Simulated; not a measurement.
Unnamed-code run on Re (P-3m1, 2 atoms in the cell): self-consistent single point.

Level of theory: PBE (plane waves, PAW; the unnamed code).

```
CELL_PARAMETERS angstrom
      1.37310    -2.37828     0.00000
      1.37310     2.37828     0.00000
      0.00000     0.00000     4.43770
ATOMIC_POSITIONS crystal
  Re 0.33333 0.66667 0.26127
  Re 0.66667 0.33333 0.75000
```

Reference input (self-consistent single point, DFT, PBE, plane waves, default PAW files): basis.ecutwfc = 420 eV; kpoints.mp_grid.grid = 14 14 8; hamiltonian.xc = pbe; hamiltonian.pseudopotentials = {kind: paw} (the program's default PAW files); scf.occupations.method = gaussian; scf.occupations.width = 0.1 eV. This run's input differs from it in these lines:

Input for the unnamed code:
```diff
@@ -11,3 +11,3 @@
 kpoints:
-  mp_grid: { grid: [14, 14, 8] }
+  mp_grid: { grid: [33, 33, 18] }
 hamiltonian:
@@ -16,3 +16,3 @@
 scf:
-  occupations: { method: gaussian, width: 0.1 }
+  occupations: { method: gaussian, width: 0.3 }
 output:
```

The program printed (abridged):

```
SCF iter   1: F=—  HF=-21736.145856 eV  |F-HF|=—  |Δ(HF+E_count)|=         —  Δρ=8.43e-3  dr2=8.73e-3  ethr=1.77e-3  ⟨swp⟩=5.1  Hψ=151694  notcnv=0
all-band conjugate gradients solve this SCF's bands
preconditioner: auto → none
SCF iter   2: F=—  HF=-21736.147679 eV  |F-HF|=—  |Δ(HF+E_count)|=   1.82e-3  Δρ=5.02e-3  dr2=3.31e-3  ethr=2.91e-5  ⟨swp⟩=1.2  Hψ=49507  notcnv=0
SCF iter   3: F=—  HF=-21736.148525 eV  |F-HF|=—  |Δ(HF+E_count)|=   8.45e-4  Δρ=2.72e-4  dr2=1.31e-5  ethr=1.10e-5  ⟨swp⟩=2.0  Hψ=46810  notcnv=0
SCF iter   4: F=—  HF=-21736.148518 eV  |F-HF|=—  |Δ(HF+E_count)|=   6.85e-6  Δρ=1.53e-4  dr2=2.56e-5  ethr=4.35e-8  ⟨swp⟩=2.0  Hψ=58907  notcnv=0
SCF iter   5: F=—  HF=-21736.148511 eV  |F-HF|=—  |Δ(HF+E_count)|=   6.32e-6  Δρ=3.67e-5  dr2=9.05e-7  ethr=4.35e-8  ⟨swp⟩=2.0  Hψ=51284  notcnv=0
SCF iter   6: F=-21736.148511 eV  HF=-21736.148511 eV  |F-HF|=5.23e-9  |Δ(HF+E_count)|=   2.33e-7  Δρ=6.93e-6  dr2=1.06e-8  ethr=3.33e-10  ⟨swp⟩=5.7  Hψ=147678  notcnv=0
SCF 1 converged in 6 iterations: F = -21736.148511 eV  dr2 = 1.06e-8
Free energy (F): -21736.148511 eV
Internal energy: -21736.078864 eV  (E = F + TS)
E sigma→0 (E₀):  -21736.113688 eV
Entropy (-TS):   -0.069647 eV (-34.824 meV/atom)
Fermi energy:    24.417369 eV
--- Forces (eV/Å), atoms counted from 1 ---
  atom   1  Re    -0.00000000     0.00000000    -0.29352276
  atom   2  Re     0.00000000    -0.00000000     0.29352276
--- Stress (GPa, compression-positive) ---
       12.909979       0.000000       0.000000
        0.000000      12.909979       0.000000
        0.000000       0.000000      12.508127
  P = ⅓ Tr σ = 12.7760 GPa (127.760 kbar)
  The stress holds the Pulay correction. Without it, at fixed plane waves, as pw.x and ABINIT print it: P = 12.5996 GPa
```

The run converged in 6 iterations. Against the reference run the free energy falls by 14.1 meV/atom, the pressure stays near 12.78 GPa while the zz stress (positive for compression) goes from 13.39 to 12.51 GPa and the largest force goes from 0.264 to 0.294 eV/Å.

The starting cell has typed, rounded lattice constants, without a prior relaxation at this level. Its lattice was rescaled by up to half a per cent. One atom was moved a little off its site on purpose. Spin polarisation is off. With a pressure of about 13 GPa the cell is away from its equilibrium volume at this level. The unnamed code's pressure includes its estimate of the finite-basis (Pulay) stress.

Cost on one core of a shared machine: roughly 40 s.
